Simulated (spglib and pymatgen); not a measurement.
```yaml
crystal:
  lattice:
    - [6.42871, -3.11836, 0.00000]
    - [6.42871, 3.11836, 0.00000]
    - [-1.00152, 0.00000, 8.30433]
  atoms:
    - { symbol: Gd, position: [0.78620, 0.56980, 0.67980] }
    - { symbol: Gd, position: [0.21380, 0.43020, 0.32020] }
    - { symbol: Gd, position: [0.43020, 0.21380, 0.82020] }
    - { symbol: Gd, position: [0.56980, 0.78620, 0.17980] }
    - { symbol: Gd, position: [0.10370, 0.89630, 0.75000] }
    - { symbol: Gd, position: [0.89630, 0.10370, 0.25000] }
    - { symbol: B, position: [0.27170, 0.08990, 0.52140] }
    - { symbol: B, position: [0.72830, 0.91010, 0.47860] }
    - { symbol: B, position: [0.91010, 0.72830, 0.97860] }
    - { symbol: B, position: [0.08990, 0.27170, 0.02140] }
    - { symbol: O, position: [0.68450, 0.79370, 0.92510] }
    - { symbol: O, position: [0.31550, 0.20630, 0.07490] }
    - { symbol: O, position: [0.20630, 0.31550, 0.57490] }
    - { symbol: O, position: [0.79370, 0.68450, 0.42510] }
    - { symbol: O, position: [0.94880, 0.75220, 0.14320] }
    - { symbol: O, position: [0.05120, 0.24780, 0.85680] }
    - { symbol: O, position: [0.24780, 0.05120, 0.35680] }
    - { symbol: O, position: [0.75220, 0.94880, 0.64320] }
    - { symbol: O, position: [0.08210, 0.61910, 0.86610] }
    - { symbol: O, position: [0.91790, 0.38090, 0.13390] }
    - { symbol: O, position: [0.38090, 0.91790, 0.63390] }
    - { symbol: O, position: [0.61910, 0.08210, 0.36610] }
    - { symbol: F, position: [0.12700, 0.76820, 0.45860] }
    - { symbol: F, position: [0.87300, 0.23180, 0.54140] }
    - { symbol: F, position: [0.23180, 0.87300, 0.04140] }
    - { symbol: F, position: [0.76820, 0.12700, 0.95860] }
    - { symbol: F, position: [0.47820, 0.52180, 0.75000] }
    - { symbol: F, position: [0.52180, 0.47820, 0.25000] }
```

### Question
Give it as an XYZ file.

### Answer

```xyz
28
Lattice="6.4287 -3.1184 0.0000 6.4287 3.1184 0.0000 -1.0015 0.0000 8.3043" Properties=species:S:1:pos:R:3 pbc="T T T"
Gd     8.0365    -0.6748     5.6453
Gd     3.8194     0.6748     2.6590
Gd     3.3186    -0.6748     6.8112
Gd     8.5373     0.6748     1.4931
Gd     5.6776     2.4716     6.2282
Gd     6.1783    -2.4716     2.0761
B      1.8024    -0.5669     4.3299
B     10.0535     0.5669     3.9744
B      9.5527    -0.5669     8.1266
B      2.3032     0.5669     0.1777
O      8.5764     0.3405     7.6823
O      3.2795    -0.3405     0.6220
O      2.7787     0.3405     4.7742
O      9.0772    -0.3405     3.5302
O     10.7918    -0.6131     1.1892
O      1.0641     0.6131     7.1151
O      1.5648    -0.6131     2.9630
O     10.2911     0.6131     5.3413
O      3.6404     1.6746     7.1924
O      8.2155    -1.6746     1.1119
O      7.7147     1.6746     5.2641
O      4.1412    -1.6746     3.0402
F      5.2957     1.9995     3.8084
F      6.5602    -1.9995     4.4960
F      7.0610     1.9995     0.3438
F      4.7949    -1.9995     7.9605
F      5.6776     0.1360     6.2282
F      6.1783    -0.1360     2.0761
```

Coordinates from mp-669375 of the Materials Project (computed, not measured). Worked out with spglib and pymatgen to 0.01 Å.
